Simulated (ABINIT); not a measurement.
Planning a run of ABINIT 10.8.3 on MgTlF3 (Amm2). The input:

```
acell 3*1.0 Angstrom
rprim 
  4.077044878800 0.000000000000 0.000000000000
  0.000000000000 2.883305162700 2.881543206600
  0.000000000000 -2.883305162700 2.881543206600
ntypat 3
znucl 12 81 9
natom 5
typat 1 2 3 3 3
xred 
  0.000000000000 0.499222060000 0.499222060000
  0.500000000000 0.997749980000 0.997749980000
  0.500000000000 0.497407680000 0.497407680000
  0.000000000000 0.998264970000 0.497364630000
  0.000000000000 0.497364630000 0.998264970000
pp_dirpath "pseudos"
pseudos "Mg.upf, Tl.upf, F.upf"
ecut 38
ngkpt 2 2 2
nshiftk 1
shiftk 0 0 0
kptopt 1
chksymbreak 0
istwfk *1
occopt 1
irdwfk 1
optdriver 3
nband 70
ecuteps 3.9
inclvkb 2
awtr 1
symchi 1
indata_prefix "in"
outdata_prefix "out"
tmpdata_prefix "tmp"
```

```sh
OMP_NUM_THREADS=1 mpirun -n 4 abinit run.abi > log
```

Estimate wall time and host memory on 4 MPI ranks of Arm Neoverse N1, shared host.

It took 20 s; on shared hardware allow 9.9 s to 40 s. Peak host memory was 0.73 GiB.

[Paths, hosts, dates, memory and timing lines, banners, echoed tables and standing remarks are left out of the program output.]

[Logs are printed without paths, hosts, clocks, repeated set-up lines and the standing remarks that a program may print on its own settings, such as how far it seeks lower states.]

[Runs of the session that timed out or met a known fault of the program may be left out.]

[Hosts, paths, dates, database ids (printed as entryN), source tags and the programs' standing remarks are cut or masked in the printed files.]

[G0W0 gaps are taken among the corrected bands and points alone; a level outside them can change the order at an edge.]

[Where the unnamed code stands beside ABINIT at settings called matched, ABINIT's density can come from a denser mesh and the files from another edition; pairs whose starting gaps differed by over 0.03 eV were left out, so agreement reads better than it is.]
